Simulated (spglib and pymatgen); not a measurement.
```cif
data_Ba4Fe4Mn8O36Si8
_chemical_formula_sum 'Ba4 Mn8 Fe4 Si8 O36'
_space_group_name_H-M_alt 'C2/m'
_space_group_IT_number 12
_space_group_name_Hall '-C 2y'
_cell_length_a 20.63577
_cell_length_b 7.00645
_cell_length_c 5.45586
_cell_angle_alpha 90.000
_cell_angle_beta 96.471
_cell_angle_gamma 90.000
loop_
_space_group_symop_operation_xyz
  'x, y, z'
  '-x, -y, -z'
  '-x, y, -z'
  'x, -y, z'
  'x+1/2, y+1/2, z'
  '-x+1/2, -y+1/2, -z'
  '-x+1/2, y+1/2, -z'
  'x+1/2, -y+1/2, z'
loop_
_atom_site_label
_atom_site_type_symbol
_atom_site_symmetry_multiplicity
_atom_site_Wyckoff_symbol
_atom_site_fract_x
_atom_site_fract_y
_atom_site_fract_z
_atom_site_occupancy
Ba1 Ba 4 i 0.21940 0.00000 0.24080 1
Mn1 Mn 4 g 0.00000 0.23620 0.00000 1
Mn2 Mn 2 c 0.50000 0.50000 0.50000 1
Mn3 Mn 2 d 0.00000 0.50000 0.50000 1
Fe1 Fe 4 i 0.14110 0.50000 0.21260 1
Si1 Si 8 j 0.36420 0.27350 0.29170 1
O1 O 4 i 0.04230 0.00000 0.20470 1
O2 O 4 i 0.15920 0.00000 0.72050 1
O3 O 8 j 0.05600 0.24180 0.67370 1
O4 O 8 j 0.33110 0.19010 0.02770 1
O5 O 8 j 0.17030 0.31020 0.47610 1
O6 O 4 i 0.04890 0.50000 0.17460 1
```

### Question
Do the factor-group analysis of the Γ-point phonons.

### Answer
Point group 2/m, 30 atoms in the primitive cell, 90 modes. Γ = 23Ag + 19Bg + 20Au + 28Bu. Acoustic: Au + 2Bu. IR active: 19Au + 26Bu. Raman active: 23Ag + 19Bg. Silent: none. (Labels as in phonopy's character tables, standard setting.)

Structure: Materials Project mp-1193263, relaxed with DFT. By spglib and pymatgen, symprec 0.01 Å.
